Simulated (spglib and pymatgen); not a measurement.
Space group Pnma (No. 62); a = 5.6418 Å, b = 7.6822 Å, c = 5.3576 Å, α = β = γ = 90.00°

```
atom  site  symmetry       x       y       z
----  ----  --------  ------  ------  ------
Gd      4c       .m.  0.0658  0.2500  0.9834
Fe      4b        -1  0.0000  0.0000  0.5000
O       8d         1  0.1963  0.5545  0.1944
O       4c       .m.  0.4645  0.2500  0.1057
```

Do the factor-group analysis of the Γ-point phonons.

Point group mmm, 20 atoms in the primitive cell, 60 modes. Γ = 7Ag + 5B1g + 7B2g + 5B3g + 8Au + 10B1u + 8B2u + 10B3u. Acoustic: B1u + B2u + B3u. IR active: 9B1u + 7B2u + 9B3u. Raman active: 7Ag + 5B1g + 7B2g + 5B3g. Silent: 8Au. (Labels as in phonopy's character tables, standard setting.)

The structure is the DFT-relaxed one (GGA, GGA+U or r2SCAN) of Materials Project entry mp-600576. By spglib and pymatgen, symprec 0.01 Å.
